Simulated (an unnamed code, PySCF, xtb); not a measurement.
Isomers of CH6O2Si. Isolated molecules, 0 K electronic values unless said otherwise. One relaxed conformer stands for each flexible species; it need not be the lowest. Strings in code marks are SMILES.

Quantity: electronic energy of isomers of CH6O2Si relative to `C[SiH](O)O` (O–Si–O–H torsion 118°, O–Si–O–H torsion -51°), in kJ/mol.

Level 1: ωB97X-D3(BJ)/def2-TZVP // B3LYP-D3(BJ)/def2-TZVP (PySCF)
Level 2: frozen-core MP2/cc-pVTZ // B3LYP-D3(BJ)/def2-TZVP (unnamed code)
Level 3: HF/cc-pVTZ // B3LYP-D3(BJ)/def2-TZVP (unnamed code)
Level 4: GFN2-xTB (xtb)

| species | level 1 | level 2 | level 3 | level 4 |
|---|---|---|---|---|
| `OC(O)[SiH3]` (H–O–C–Si torsion 176°, Si–C–O–H torsion 58°) | 364.0 | 381.0 | 374.3 | 282.8 |
| `CO[SiH2]O` (C–O–Si–O torsion -165°, O–Si–O–H torsion 55°) | 104.4 | 112.2 | 91.8 | -12.78 |
| `OCO[SiH3]` (H–O–C–O torsion -66°, O–C–O–Si torsion -57°) | 252.6 | 266.0 | 242.9 | 111.2 |
| `OC[SiH2]O` | 225.3 | 236.6 | 231.4 | 166.4 |
